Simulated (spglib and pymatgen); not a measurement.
A powder of NaIn3 is tetragonal.

Simulated powder pattern, Cu Kα, λ = 1.54184 Å (kinematic, ideal powder, no thermal factors, no anomalous dispersion; the 18 strongest lines at most, above 1 %, up to 2θ = 90°):

```json
[
 {"2θ (°)": "18.92", "I/Imax (%)": "6.1"},
 {"2θ (°)": "21.34", "I/Imax (%)": "19"},
 {"2θ (°)": "27.15", "I/Imax (%)": "5.1"},
 {"2θ (°)": "33.30", "I/Imax (%)": "100"},
 {"2θ (°)": "34.58", "I/Imax (%)": "5.5"},
 {"2θ (°)": "38.39", "I/Imax (%)": "17"},
 {"2θ (°)": "38.77", "I/Imax (%)": "33"},
 {"2θ (°)": "43.48", "I/Imax (%)": "2.9"},
 {"2θ (°)": "44.68", "I/Imax (%)": "5.3"},
 {"2θ (°)": "47.65", "I/Imax (%)": "2.2"},
 {"2θ (°)": "52.91", "I/Imax (%)": "3.2"},
 {"2θ (°)": "55.70", "I/Imax (%)": "22"},
 {"2θ (°)": "55.99", "I/Imax (%)": "11"},
 {"2θ (°)": "66.20", "I/Imax (%)": "13"},
 {"2θ (°)": "66.72", "I/Imax (%)": "25"},
 {"2θ (°)": "69.93", "I/Imax (%)": "11"},
 {"2θ (°)": "82.22", "I/Imax (%)": "1.7"},
 {"2θ (°)": "83.18", "I/Imax (%)": "3.3"}
]
```

### Question
Assign Miller indices and find the cell.

### Answer
Centring I, a = 4.646 Å, b = 4.646 Å, c = 9.380 Å, α = 90.00°, β = 90.00°, γ = 90.00°. Lines: 18.92° (002), 21.34° (101), 27.15° (110), 33.30° (112), 34.58° (103), 38.39° (004), 38.77° (200), 43.48° (202), 44.68° (211), 47.65° (114), 52.91° (213), 55.70° (204), 55.99° (220), 66.20° (116), 66.72° (312), 69.93° (224), 82.22° (008), 83.18° (400). The structure behind the pattern has space group I4/mmm (No. 139); the lines alone need not fix it.

Structure: Materials Project mp-1186158, relaxed with DFT. Worked out with spglib and pymatgen to 0.01 Å.
